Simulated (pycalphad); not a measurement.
## Effect of Ni content in Cu-Ni

Computed with pycalphad from the COST 507 light-alloy database (1999), at 1 atm. The database dates from 1999; later assessments differ in places, in temperatures and in the compounds included. Amounts are mole fractions of atoms. Kinetics are ignored, which matters at the lower temperatures.

| alloy | liquidus (K) | first solid | solidus (K) | phases at 600 K |
|---|---|---|---|---|
| Cu-0.1Ni (at.%) | 1358 | fcc | 1358 | fcc 1.00 |
| Cu-0.15Ni (at.%) | 1359 | fcc | 1358 | fcc 1.00 |
| Cu-0.2Ni (at.%) | 1359 | fcc | 1359 | fcc 1.00 |
| Cu-0.3Ni (at.%) | 1360 | fcc | 1359 | fcc 1.00 |
